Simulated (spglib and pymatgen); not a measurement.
Space group Cmcm (No. 63); a = 5.978 Å, b = 9.419 Å, c = 7.205 Å, α = β = γ = 90.00°

```json
[
 {"atom": "Na", "site": "4c", "symmetry": "m2m", "x": "0.0000", "y": "0.1786", "z": "0.2500"},
 {"atom": "Ca", "site": "4b", "symmetry": "2/m..", "x": "0.0000", "y": "0.5000", "z": "0.0000"},
 {"atom": "V", "site": "4c", "symmetry": "m2m", "x": "0.0000", "y": "0.1480", "z": "0.7500"},
 {"atom": "O", "site": "8f", "symmetry": "m..", "x": "0.0000", "y": "0.7452", "z": "0.0566"},
 {"atom": "O", "site": "8g", "symmetry": "..m", "x": "0.2596", "y": "0.4627", "z": "0.2500"}
]
```

**Question.** Which reflections appear in the electron diffraction pattern down [211]?

**Answer.** one of each Friedel pair, out to 0.86 1/Å (kinematic intensities, thin crystal, no double diffraction; above 0.5 % of the strongest):

```json
[
 {"hkl": "1 -1 -1", "g (1/Å)": "0.242", "d (Å)": "4.134", "I (%)": "47"},
 {"hkl": "0 2 -2", "g (1/Å)": "0.349", "d (Å)": "2.861", "I (%)": "6.0"},
 {"hkl": "1 -3 1", "g (1/Å)": "0.386", "d (Å)": "2.593", "I (%)": "2.5"},
 {"hkl": "1 1 -3", "g (1/Å)": "0.461", "d (Å)": "2.169", "I (%)": "4.2"},
 {"hkl": "2 -2 -2", "g (1/Å)": "0.484", "d (Å)": "2.067", "I (%)": "100"},
 {"hkl": "2 -4 0", "g (1/Å)": "0.541", "d (Å)": "1.850", "I (%)": "3.6"},
 {"hkl": "2 0 -4", "g (1/Å)": "0.648", "d (Å)": "1.543", "I (%)": "57"},
 {"hkl": "1 -5 3", "g (1/Å)": "0.695", "d (Å)": "1.439", "I (%)": "36"},
 {"hkl": "0 4 -4", "g (1/Å)": "0.699", "d (Å)": "1.431", "I (%)": "6.8"},
 {"hkl": "3 -3 -3", "g (1/Å)": "0.726", "d (Å)": "1.378", "I (%)": "20"},
 {"hkl": "3 -5 -1", "g (1/Å)": "0.744", "d (Å)": "1.345", "I (%)": "4.6"},
 {"hkl": "2 -6 2", "g (1/Å)": "0.771", "d (Å)": "1.297", "I (%)": "8.9"},
 {"hkl": "1 3 -5", "g (1/Å)": "0.782", "d (Å)": "1.279", "I (%)": "1.8"},
 {"hkl": "3 -1 -5", "g (1/Å)": "0.863", "d (Å)": "1.159", "I (%)": "15"}
]
```

Structure: Materials Project mp-19302, relaxed with DFT. Analysis: spglib and pymatgen, 0.01 Å.
